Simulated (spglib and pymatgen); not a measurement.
Cs$_{2}$NaTbF$_{6}$ structure problem

```
CELL_PARAMETERS angstrom
      0.00000     4.50673     4.50673
      4.50673     0.00000     4.50673
      4.50673     4.50673     0.00000
ATOMIC_POSITIONS crystal
  Cs 0.25000 0.25000 0.25000
  Cs 0.75000 0.75000 0.75000
  Na 0.50000 0.50000 0.50000
  Tb 0.00000 0.00000 0.00000
  F  0.75703 0.24297 0.24297
  F  0.24297 0.75703 0.75703
  F  0.24297 0.75703 0.24297
  F  0.75703 0.24297 0.75703
  F  0.24297 0.24297 0.75703
  F  0.75703 0.75703 0.24297
```

Q: Give the reciprocal lattice vectors (with 2π) and the volume of the Brillouin zone.

A: rows in 1/Å:
```
-0.6971   0.6971   0.6971
 0.6971  -0.6971   0.6971
 0.6971   0.6971  -0.6971
```

Zone volume 1.355 Å⁻³.

Q: How many irreducible k-points remain of a Γ-centred 5×5×5 mesh, with time reversal?

A: 10 of 125.

Structure: Materials Project mp-1206873, relaxed with DFT. By spglib and pymatgen, symprec 0.01 Å.
